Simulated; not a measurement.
# Photoemission of amorphous SiCO, part 2 of 7

Aim: make a small model of amorphous SiCO and see how disorder spreads its core levels and valence spectrum.

DFT, LDA, plane-wave PAW, default files, scalar-relativistic.

So far: Set-up; Relaxation.

### 3. Dynamics at 3500 K

A short run with the thermostat set to 3500 K, starting from rest and too brief to equilibrate, lets the random network rearrange; the cutoff and mesh are cut down, since only a plausible structure is wanted. It starts from the last accepted geometry of the run before, which hadn't met its force target.

Contents of input.yaml:

```yaml
crystal:
  lattice:
    - [8.400328157, 0.0, 0.0]
    - [0.0, 8.400328157, 0.0]
    - [0.0, 0.0, 8.400328157]
  atoms:
    - { symbol: Si, position: [0.49274016, 0.33143396, 0.27890934] }
    - { symbol: Si, position: [0.48393193, 0.92283871, 0.47993875] }
    - { symbol: Si, position: [0.64665033, 0.47533476, 0.67328894] }
    - { symbol: Si, position: [0.23464202, 0.06823007, 0.79851392] }
    - { symbol: Si, position: [0.85901644, -0.08453836, 0.28800208] }
    - { symbol: Si, position: [0.13325491, 0.09161892, 0.5244413] }
    - { symbol: Si, position: [0.70977453, 0.49499114, 0.06027586] }
    - { symbol: Si, position: [0.94938839, 0.53116461, 0.51169501] }
    - { symbol: Si, position: [0.41818723, 0.2816115, 0.90766299] }
    - { symbol: Si, position: [0.65224761, 0.8120028, 1.01360802] }
    - { symbol: Si, position: [0.61999066, 0.75126672, 0.65471204] }
    - { symbol: Si, position: [0.90018495, 0.80372527, 0.56688309] }
    - { symbol: Si, position: [0.28956619, 0.78981141, 0.85576312] }
    - { symbol: Si, position: [0.9491209, 0.75082067, 0.08286652] }
    - { symbol: O, position: [0.44967124, 0.47151051, 0.41536377] }
    - { symbol: O, position: [0.22102077, 0.90972315, 0.14943238] }
    - { symbol: O, position: [0.19414515, 0.65471133, 0.7443808] }
    - { symbol: O, position: [0.29722279, 0.97036209, 0.50535061] }
    - { symbol: O, position: [0.24704856, 0.16740715, 0.17481579] }
    - { symbol: O, position: [1.09697167, 0.07406758, 0.9693413] }
    - { symbol: O, position: [0.23469905, 0.64182219, 0.16264972] }
    - { symbol: O, position: [0.89139922, 0.56300705, 1.07728851] }
    - { symbol: O, position: [0.66743595, 0.39325987, 0.21515802] }
    - { symbol: O, position: [0.83550974, 0.83097706, 0.9404404] }
    - { symbol: O, position: [0.581448, 0.0890595, 0.53055844] }
    - { symbol: O, position: [0.83639209, 0.43239882, 0.63856541] }
    - { symbol: O, position: [0.51219178, 0.89899583, 0.28789887] }
    - { symbol: O, position: [-0.01630627, 0.31379143, 0.25757446] }
    - { symbol: C, position: [0.59350217, 0.44215523, 0.88290253] }
    - { symbol: C, position: [0.55619637, 0.60368927, 0.95672941] }
    - { symbol: C, position: [0.50709162, 0.75034783, 0.86520608] }
    - { symbol: C, position: [0.95512626, -0.015757, 0.46452709] }
    - { symbol: C, position: [0.65813834, 0.88623169, 0.21883597] }
    - { symbol: C, position: [0.03662881, 0.3771405, 0.36868179] }
    - { symbol: C, position: [0.52601683, 0.22374316, 0.46943261] }
    - { symbol: C, position: [0.17833303, 0.76888972, 0.06559839] }
    - { symbol: C, position: [0.19021209, 0.0503172, 0.08951638] }
    - { symbol: C, position: [0.51699885, 0.37171726, 0.53286525] }
    - { symbol: C, position: [0.18833371, 0.672196, 0.45368097] }
    - { symbol: C, position: [0.37442168, 0.26440991, 0.11271881] }
    - { symbol: C, position: [0.18020856, 0.61969639, 0.3101361] }
    - { symbol: C, position: [0.11454267, 0.66575506, 0.60116759] }
kpoints:
  mp_grid: { grid: [1, 1, 1] }
scf:
  occupations: { method: fermi_dirac, width: 0.1 }
  n_extra_bands: 27
hamiltonian:
  xc: lda
  pseudopotentials: { kind: paw }
output:
  forces: true
basis:
  ecutwfc: 320
md:
  timestep: 1.5
  n_steps: 150
  ensemble: nvt_langevin
  temperature: 3500
  seed: 2
```

Run with:

```console
> dft run input.yaml --threads 8 --pin off --max-ram 40960MiB --backend cuda --events-out ev --progress --plain --runs-dir out
```

Numbers of over 12 decimals in the logs are rounded to 6 here.

The program printed:

```text
Warning: md: disabling space-group detection — thermal motion breaks the input geometry's symmetry, so no spatial operation reduces the k-mesh or symmetrises the density; time reversal is kept, so that k and −k are solved as one point where they differ and the mesh holds both, and exact exchange and, on two spinor components, a DFT+U term hold to it where the run has them: on two components no moment then forms, and  [...]
[...]
Crystal: 42 atoms, lattice volume = 592.773 Å³
Basis set: ecut = 320 eV, 7809 PW (Γ)
Bands: 125, of which v1, the nominal top of the filled ones, is band 98 counted from 1 (97 counted from 0)
Symmetry: 1 space group operations
k-points: 1
[...]
SCF iter   1: F=—  HF=-19669.978413 eV  |F-HF|=—  |Δ(HF+E_count)|=         —  Δρ=1.69e-2  dr2=1.34e0  ethr=1.77e-3  ⟨swp⟩=8.0  Hψ=617  notcnv=0  defer=3
[...]
SCF iter   2: F=—  HF=-19669.642262 eV  |F-HF|=—  |Δ(HF+E_count)|=   3.36e-1  Δρ=6.28e-3  dr2=1.89e-1  ethr=6.81e-4  ⟨swp⟩=2.0  Hψ=244  notcnv=0  defer=9
[...]
SCF iter  12: F=-19669.594409 eV  HF=-19669.594409 eV  |F-HF|=4.45e-9  |Δ(HF+E_count)|=   4.68e-8  Δρ=1.55e-6  dr2=1.99e-8  ethr=2.14e-11  ⟨swp⟩=4.0  Hψ=407  notcnv=0
SCF 1 converged in 12 iterations: F = -19669.594409 eV  dr2 = 1.99e-8
[...]
md step     0: t =     0.00 fs  T =     0.0 K  F+E_penalty+E_count = -19669.59440908 eV  E_kin = 0.000000 eV  (12 SCF iters)
[...]
SCF 2 converged in 8 iterations: F = -19669.589210 eV  dr2 = 2.12e-8
[...]
md step     2: t =     3.00 fs  T =   250.5 K  F+E_penalty+E_count = -19669.56324664 eV  E_kin = 1.359743 eV  (9 SCF iters)
[...]
SCF 5 converged in 9 iterations: F = -19669.433625 eV  dr2 = 2.00e-8
[...]
md step     5: t =     7.50 fs  T =   477.7 K  F+E_penalty+E_count = -19669.33415453 eV  E_kin = 2.593391 eV  (8 SCF iters)
[... from here on, the SCF cycles and remarks between the steps are left out ...]
md step     8: t =    12.00 fs  T =   733.5 K  F+E_penalty+E_count = -19668.84352758 eV  E_kin = 3.982273 eV  (9 SCF iters)
md step    11: t =    16.50 fs  T =   844.7 K  F+E_penalty+E_count = -19667.79123030 eV  E_kin = 4.585584 eV  (9 SCF iters)
md step    14: t =    21.00 fs  T =   929.2 K  F+E_penalty+E_count = -19666.91283832 eV  E_kin = 5.044392 eV  (11 SCF iters)
md step    17: t =    25.50 fs  T =   939.0 K  F+E_penalty+E_count = -19665.92650876 eV  E_kin = 5.097819 eV  (11 SCF iters)
md step    20: t =    30.00 fs  T =   932.4 K  F+E_penalty+E_count = -19665.24922633 eV  E_kin = 5.061770 eV  (13 SCF iters)
md step    23: t =    34.50 fs  T =  1108.8 K  F+E_penalty+E_count = -19664.94575057 eV  E_kin = 6.019410 eV  (10 SCF iters)
md step    24: t =    36.00 fs  T =  1094.5 K  F+E_penalty+E_count = -19664.68727277 eV  E_kin = 5.942212 eV  (10 SCF iters)
md step    25: t =    37.50 fs  T =  1176.3 K  F+E_penalty+E_count = -19664.57190098 eV  E_kin = 6.385785 eV  (10 SCF iters)
md step    26: t =    39.00 fs  T =  1237.9 K  F+E_penalty+E_count = -19664.61390655 eV  E_kin = 6.720372 eV  (8 SCF iters)
md step    27: t =    40.50 fs  T =  1230.3 K  F+E_penalty+E_count = -19664.50657863 eV  E_kin = 6.679461 eV  (9 SCF iters)
md step    28: t =    42.00 fs  T =  1187.2 K  F+E_penalty+E_count = -19664.16196631 eV  E_kin = 6.445329 eV  (9 SCF iters)
md step    29: t =    43.50 fs  T =  1144.5 K  F+E_penalty+E_count = -19663.71987984 eV  E_kin = 6.213161 eV  (8 SCF iters)
md step    30: t =    45.00 fs  T =  1046.3 K  F+E_penalty+E_count = -19663.32712250 eV  E_kin = 5.680427 eV  (10 SCF iters)
md step    31: t =    46.50 fs  T =  1058.7 K  F+E_penalty+E_count = -19663.08502264 eV  E_kin = 5.747522 eV  (8 SCF iters)
md step    32: t =    48.00 fs  T =  1255.9 K  F+E_penalty+E_count = -19662.97980069 eV  E_kin = 6.818147 eV  (8 SCF iters)
md step    33: t =    49.50 fs  T =  1343.6 K  F+E_penalty+E_count = -19662.89370536 eV  E_kin = 7.294311 eV  (8 SCF iters)
md step    34: t =    51.00 fs  T =  1296.9 K  F+E_penalty+E_count = -19662.70366557 eV  E_kin = 7.040624 eV  (9 SCF iters)
md step    35: t =    52.50 fs  T =  1293.7 K  F+E_penalty+E_count = -19662.35780906 eV  E_kin = 7.023437 eV  (9 SCF iters)
md step    36: t =    54.00 fs  T =  1365.2 K  F+E_penalty+E_count = -19661.90456012 eV  E_kin = 7.411715 eV  (8 SCF iters)
md step    37: t =    55.50 fs  T =  1297.1 K  F+E_penalty+E_count = -19661.29368246 eV  E_kin = 7.041784 eV  (8 SCF iters)
md step    38: t =    57.00 fs  T =  1330.6 K  F+E_penalty+E_count = -19660.78328224 eV  E_kin = 7.223788 eV  (8 SCF iters)
md step    39: t =    58.50 fs  T =  1476.7 K  F+E_penalty+E_count = -19660.68139376 eV  E_kin = 8.016645 eV  (9 SCF iters)
md step    40: t =    60.00 fs  T =  1529.6 K  F+E_penalty+E_count = -19660.79135359 eV  E_kin = 8.303901 eV  (11 SCF iters)
md step    41: t =    61.50 fs  T =  1597.7 K  F+E_penalty+E_count = -19660.82471414 eV  E_kin = 8.673551 eV  (9 SCF iters)
md step    42: t =    63.00 fs  T =  1520.2 K  F+E_penalty+E_count = -19660.99720580 eV  E_kin = 8.252916 eV  (9 SCF iters)
md step    43: t =    64.50 fs  T =  1717.8 K  F+E_penalty+E_count = -19661.39268674 eV  E_kin = 9.325534 eV  (9 SCF iters)
md step    44: t =    66.00 fs  T =  1832.5 K  F+E_penalty+E_count = -19661.81061288 eV  E_kin = 9.948620 eV  (7 SCF iters)
md step    45: t =    67.50 fs  T =  1898.3 K  F+E_penalty+E_count = -19662.15512425 eV  E_kin = 10.305641 eV  (9 SCF iters)
md step    46: t =    69.00 fs  T =  1987.9 K  F+E_penalty+E_count = -19662.38860444 eV  E_kin = 10.792345 eV  (8 SCF iters)
md step    47: t =    70.50 fs  T =  2043.7 K  F+E_penalty+E_count = -19662.47120323 eV  E_kin = 11.095050 eV  (8 SCF iters)
[...]
SCF iter   1: F=—  HF=-19662.398369 eV  |F-HF|=—  |Δ(HF+E_count)|=         —  Δρ=1.44e-3  dr2=7.15e-3  ethr=2.98e-5  ⟨swp⟩=6.0  Hψ=397  notcnv=0  defer=7
[...]
SCF iter   8: F=-19662.395638 eV  HF=-19662.395638 eV  |F-HF|=4.46e-9  |Δ(HF+E_count)|=   1.60e-9  Δρ=2.13e-6  dr2=3.50e-8  ethr=2.14e-11  ⟨swp⟩=3.0  Hψ=516  notcnv=0
SCF 49 converged in 8 iterations: F = -19662.395638 eV  dr2 = 3.50e-8
md step    48: t =    72.00 fs  T =  2054.4 K  F+E_penalty+E_count = -19662.39563791 eV  E_kin = 11.152966 eV  (8 SCF iters)
[...]
SCF iter
```

It took 28 s on 1 × NVIDIA GB200 with 8 threads of Arm Neoverse V2, shared host; peak memory 1 GiB; 58 s of CPU time.

Reading the cycles: dr2 is the Hartree energy of the density residual (eV), the measure of convergence; HF is the Harris–Foulkes estimate of the energy, which meets the free energy F at convergence.

The trajectory, sampled:

```tsv
time (fs)	T (K)	potential (meV/atom)
0.0	0	0.0
15.0	832	33.2
30.0	932	103.5
45.0	1046	149.2
60.0	1530	209.6
75.0	1864	186.8
90.0	1714	277.3
105.0	2092	274.2
120.0	2649	287.6
135.0	2086	366.9
150.0	2534	274.3
165.0	3200	268.5
180.0	2871	374.0
195.0	2373	390.3
210.0	3324	341.1
225.0	3067	406.9
```

Mean square displacement at the end: Si 0.50 Å², O 0.65 Å², C 0.53 Å².

The pair distribution g(r) has structure finer than the step of the table below, so its rows give means over 0.25 Å, whole bins alone (the curve runs from 0.0368 to 5.84 Å). Peaks (Å: height): Si–Si 2.242: 1.63, 2.389: 2.73, 3.418: 1.61, 5.329: 1.82; Si–O 1.580: 4.26, 3.271: 1.76, 3.712: 1.87, 5.035: 1.36; Si–C 1.801: 2.90, 2.021: 2.80, 4.226: 1.31, 4.373: 1.39; O–O 2.168: 2.09, 2.389: 1.86, 2.756: 2.15, 4.079: 1.92; O–C 1.286: 7.17, 2.315: 1.30, 3.050: 1.80.

From the last frames. Table of pair distribution g(r) by r; means over each step:

```tsv
r (Å)	Si–Si	Si–O	Si–C	O–O	O–C
0.75	0	0	0	0	0
1.00	0	0	0	0	0.149
1.25	0	0.0121	0	0	4.11
1.50	0	1.94	0.380	0	1.78
1.75	0	2.35	2.28	0	0
2.00	0.0525	0.628	2.43	0.203	0.0210
2.25	1.29	0.203	1.06	1.27	0.653
2.50	1.21	0.579	0.786	1.04	0.605
2.75	0.909	0.597	0.726	1.55	1.37
3.00	0.956	1.01	0.953	0.978	1.55
3.25	1.11	1.40	0.727	0.644	1.23
3.50	1.24	1.01	0.861	0.980	1.10
3.75	0.557	1.44	0.830	0.608	1.39
4.00	0.811	1.12	1.07	1.36	0.941
4.25	1.12	0.897	1.18	1.08	0.971
4.50	1.20	0.899	1.04	0.918	0.812
4.75	0.683	0.913	1.09	0.944	0.851
5.00	0.881	1.15	0.929	1.00	0.966
5.25	1.14	0.891	0.917	0.974	0.904
5.50	0.923	1.06	1.01	0.795	1.05
```

Beyond half the shortest lattice vector, 4.2 Å, g(r) counts periodic images.

This step gave:

```
free energy             : -19652.5059 eV
energy at zero smearing : -19652.3688 eV
smearing term TS        : 0.2743 eV
Fermi energy            : 5.116 eV
gap by band count       : 0.2887 eV
symmetry operations     : 1
```

(Part 2 of 7 ends here.)

[Logs are printed without paths, hosts, clocks, repeated set-up lines and the standing remarks that a program may print on its own settings, such as how far it seeks lower states.]

[Hosts, paths, dates, database ids (printed as entryN), source tags and the programs' standing remarks are cut or masked in the printed files.]

[Maps of the electrostatic potential energy from the program leave out the sawtooth potential of an applied field or a dipole correction, so their vacuum need not be flat; work functions include it.]
